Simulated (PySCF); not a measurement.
Gas-phase reaction: H₂SiNH + 4 NH₃ + i-Si₄H₁₀ = 5 H₃SiNH₂

Method: PySCF energies plus ideal-gas RRHO corrections (1 bar). † marks an energy on the PBE0/def2-TZVP geometry and frequencies; other levels use their own. CCSD(T) freezes the core. 6-31G* has spherical d functions here. All species are closed-shell singlets. B3LYP is the form with VWN-RPA correlation. H₂SiNH, H₃SiNH₂: computed as isolated molecules; such fragments, hydroxides, amides, oligomers or adducts are transient or little studied in the gas. CCSD(T) isn't extrapolated to the basis-set limit. The harmonic model lacks anharmonicity and excited electronic states, which grow with temperature; levels with a mode under 35 cm⁻¹ are left out. Internal rotation in i-Si₄H₁₀, H₃SiNH₂ is treated as a harmonic vibration of one conformer, which makes the entropy rough. Warning, large T1 diagnostic: H₂SiNH (CCSD(T)/def2-SVP†).

ΔH° and ΔS° at 298 K: B3LYP/6-31G* -363 kJ, -112 J/K; BLYP/def2-TZVP† -339 kJ, -103 J/K; CCSD(T)/def2-SVP† -347 kJ, -103 J/K; HF/6-31G* -440 kJ, -102 J/K; HF/def2-TZVP† -468 kJ, -103 J/K; M06-2X/def2-TZVP† -421 kJ, -103 J/K.

### Question
With the heat capacities included, give log10 K (1 bar) at 600, 1200, 1800, 2000, 2500 K from B3LYP/6-31G*, BLYP/def2-TZVP†, CCSD(T)/def2-SVP†, HF/6-31G*, HF/def2-TZVP†, M06-2X/def2-TZVP†.

### Answer
| T (K) | B3LYP/6-31G* | BLYP/def2-TZVP† | CCSD(T)/def2-SVP† | HF/6-31G* | HF/def2-TZVP† | M06-2X/def2-TZVP† |
|---|---|---|---|---|---|---|
| 600 | 25.6 | 24.0 | 24.7 | 32.9 | 35.2 | 31.2 |
| 1200 | 10.0 | 9.4 | 9.8 | 13.9 | 15.0 | 13.0 |
| 1800 | 5.0 | 4.8 | 5.0 | 7.8 | 8.5 | 7.2 |
| 2000 | 4.0 | 3.9 | 4.1 | 6.6 | 7.2 | 6.0 |
| 2500 | 2.3 | 2.3 | 2.5 | 4.5 | 5.0 | 4.0 |
